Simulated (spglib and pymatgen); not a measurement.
## PRu2 in Pnma

Space group Pnma (No. 62); a = 5.8442 Å, b = 3.8657 Å, c = 6.9971 Å, α = β = γ = 90.00°

| atom | site | symmetry | x | y | z |
|---|---|---|---|---|---|
| P | 4c | .m. | 0.2499 | 0.2500 | 0.8893 |
| Ru | 4c | .m. | 0.4868 | 0.2500 | 0.1501 |
| Ru | 4c | .m. | 0.1386 | 0.7500 | 0.0793 |

### Question
Do the factor-group analysis of the Γ-point phonons.

### Answer
Point group mmm, 12 atoms in the primitive cell, 36 modes. Γ = 6Ag + 3B1g + 6B2g + 3B3g + 3Au + 6B1u + 3B2u + 6B3u. Acoustic: B1u + B2u + B3u. IR active: 5B1u + 2B2u + 5B3u. Raman active: 6Ag + 3B1g + 6B2g + 3B3g. Silent: 3Au. (Labels as in phonopy's character tables, standard setting.)

Coordinates from mp-21911 of the Materials Project (computed, not measured). By spglib and pymatgen, symprec 0.01 Å.
